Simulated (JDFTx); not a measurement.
An input for JDFTx (a modified build) (Ti2Rh(001), CANDLE, water, 0.5 M NaF; bohr, hartree) and the course of its log:

```
lattice \
  5.7674252351 0.0000000000 0.0000000000 \
  0.0000000000 5.7674252351 0.0000000000 \
  0.0000000000 0.0000000000 45.5423996035
coords-type Lattice
ion Rh 0.5000000000 0.5000000000 -0.1018251040 0
ion Rh 0.0000000000 0.0000000000 0.1018251040 0
ion Ti 0.0000000000 0.0000000000 -0.1660886431 0
ion Ti 0.0000000000 0.0000000000 -0.0360135030 0
ion Ti 0.5000000000 0.5000000000 0.0360135030 0
ion Ti 0.5000000000 0.5000000000 0.1660886431 0
ion-species pseudo/rh_pbe_v1.4.upf
ion-species pseudo/ti_pbe_v1.4.upf
elec-cutoff 20 100
elec-ex-corr gga-PBE
coulomb-interaction Slab 001
coulomb-truncation-embed 0 0 0
kpoint-folding 8 8 1
elec-smearing Fermi 0.01
elec-n-bands 52
target-mu -0.108043
electronic-scf nIterations 100 energyDiffThreshold 1e-07
fluid LinearPCM
pcm-variant CANDLE
fluid-solvent H2O
fluid-cation Na+ 0.5
fluid-anion F- 0.5
fluid-minimize nIterations 400 knormThreshold 1e-12
wavefunction read f0.wfns
elec-initial-eigenvals f0.eigenvals
elec-initial-fillings read f0.fillings
fluid-initial-state f0.fluidState
dump-name f0_u0.$VAR
dump End State Ecomponents EigStats BandEigs Forces ElecDensity IonicPositions Fillings Kpoints Dtot FluidDebug BoundCharge FluidDensity
```

```
[one cycle in 5 is shown, and the last three; fluid-solver lines are left out]
	FillingsUpdate:  mu: -0.108043000  nElectrons: 82.999949
SCF: Cycle:  0   G: -382.372722856962753   dG: +5.672e+00   |Residual|: 3.596e-01   |deigs|: 1.589e-05
	FillingsUpdate:  mu: -0.108043000  nElectrons: 77.869452
SCF: Cycle:  5   G: -388.006499144472173   dG: -1.634e-01   |Residual|: 7.762e-02   |deigs|: 2.855e-03
	FillingsUpdate:  mu: -0.108043000  nElectrons: 79.361610
SCF: Cycle: 10   G: -387.584779642951105   dG: +3.154e-02   |Residual|: 6.965e-02   |deigs|: 1.898e-04
	FillingsUpdate:  mu: -0.108043000  nElectrons: 80.184431
SCF: Cycle: 15   G: -386.954161572313637   dG: +7.430e-01   |Residual|: 1.570e-01   |deigs|: 3.702e-03
	FillingsUpdate:  mu: -0.108043000  nElectrons: 79.232409
SCF: Cycle: 20   G: -387.718332714212181   dG: +1.575e-01   |Residual|: 8.853e-02   |deigs|: 1.343e-03
	FillingsUpdate:  mu: -0.108043000  nElectrons: 78.413776
SCF: Cycle: 25   G: -388.006526730425321   dG: +3.246e-03   |Residual|: 3.117e-02   |deigs|: 9.887e-05
	FillingsUpdate:  mu: -0.108043000  nElectrons: 78.010616
SCF: Cycle: 30   G: -388.037999721026097   dG: -7.749e-02   |Residual|: 7.319e-03   |deigs|: 2.124e-03
	FillingsUpdate:  mu: -0.108043000  nElectrons: 74.942802
SCF: Cycle: 35   G: -385.113290919516032   dG: +2.734e+00   |Residual|: 1.905e-01   |deigs|: 1.741e-02
	FillingsUpdate:  mu: -0.108043000  nElectrons: 78.878368
SCF: Cycle: 40   G: -387.783672954498570   dG: -2.988e+00   |Residual|: 8.514e-02   |deigs|: 1.875e-02
	FillingsUpdate:  mu: -0.108043000  nElectrons: 77.787436
SCF: Cycle: 45   G: -388.038020037427941   dG: -8.101e-03   |Residual|: 1.019e-02   |deigs|: 8.016e-04
	FillingsUpdate:  mu: -0.108043000  nElectrons: 77.984610
SCF: Cycle: 50   G: -388.025084873126275   dG: +1.114e-02   |Residual|: 1.672e-02   |deigs|: 1.196e-03
	FillingsUpdate:  mu: -0.108043000  nElectrons: 77.942341
SCF: Cycle: 55   G: -388.018601928411897   dG: -8.997e-02   |Residual|: 1.937e-02   |deigs|: 2.045e-03
	FillingsUpdate:  mu: -0.108043000  nElectrons: 75.574602
SCF: Cycle: 60   G: -386.278114557017886   dG: -8.266e-01   |Residual|: 1.375e-01   |deigs|: 2.596e-03
	FillingsUpdate:  mu: -0.108043000  nElectrons: 76.305983
SCF: Cycle: 65   G: -386.935715868099294   dG: -4.861e-01   |Residual|: 9.858e-02   |deigs|: 1.520e-03
	FillingsUpdate:  mu: -0.108043000  nElectrons: 77.644706
SCF: Cycle: 70   G: -388.035242259169365   dG: -7.596e-01   |Residual|: 5.867e-03   |deigs|: 7.307e-03
	FillingsUpdate:  mu: -0.108043000  nElectrons: 65.680860
SCF: Cycle: 75   G: -330.479643644609155   dG: +5.750e+01   |Residual|: 6.829e-01   |deigs|: 8.145e-02
	FillingsUpdate:  mu: -0.108043000  nElectrons: 80.184773
SCF: Cycle: 80   G: -370.695478706612505   dG: +2.260e+00   |Residual|: 1.047e+00   |deigs|: 7.656e-02
	FillingsUpdate:  mu: -0.108043000  nElectrons: 76.659352
SCF: Cycle: 85   G: -356.429016684232124   dG: +3.137e+01   |Residual|: 7.262e-01   |deigs|: 4.826e-02
	FillingsUpdate:  mu: -0.108043000  nElectrons: 68.986843
SCF: Cycle: 90   G: -156.291317940838383   dG: -5.479e+02   |Residual|: 2.286e+00   |deigs|: 2.683e-01
	FillingsUpdate:  mu: -0.108043000  nElectrons: 72.502532
SCF: Cycle: 95   G: -377.286400006004044   dG: -7.851e+00   |Residual|: 4.424e-01   |deigs|: 4.452e-02
	FillingsUpdate:  mu: -0.108043000  nElectrons: 74.061378
SCF: Cycle: 97   G: -383.323928809009942   dG: -2.493e+00   |Residual|: 2.724e-01   |deigs|: 1.365e-02
	FillingsUpdate:  mu: -0.108043000  nElectrons: 79.093889
SCF: Cycle: 98   G: -384.387538390467284   dG: -1.064e+00   |Residual|: 7.262e-01   |deigs|: 5.945e-02
	FillingsUpdate:  mu: -0.108043000  nElectrons: 77.399912
SCF: Cycle: 99   G: -387.942647331481510   dG: -3.555e+00   |Residual|: 1.327e-01   |deigs|: 5.517e-02
SCF: None of the convergence criteria satisfied after 100 iterations.
IonicMinimize: Iter:   0  G: -387.942647331481510  |grad|_K:  0.000e+00
IonicMinimize: Converged (|grad|_K<1.000000e-04).
```

This run gave no converged result. The electronic loop ended without meeting its threshold, so the last energy, electron count and forces aren't results.
